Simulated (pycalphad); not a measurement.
CALPHAD calculation (pycalphad, COST 507 light-alloy database (1999)), 1 atm. No gas phase is included, though pure Mg would boil below 1377 °C. The database dates from 1999; later assessments differ in places, in temperatures and in the compounds included. Diffusion is slow at the low end, where real alloys seldom reach equilibrium.

Problem. How does the equilibrium phase assembly of Y-9.141Mg (wt.%) change on cooling from 1377 °C to 97 °C?

Solution. 
```tsv
T (°C)	phases above	phases below
1270.0	liquid	bcc + liquid
1106.3	bcc + liquid	bcc
844.2	bcc	bcc + hcp
774.9	bcc + hcp	hcp + MGY_GAMMA
```
Changes were sought between steps of 40 K, so a narrower field can be missed.

Database names, with the compositions (at.%) that they take in these runs: MGY_GAMMA: Y 50 Mg 50.
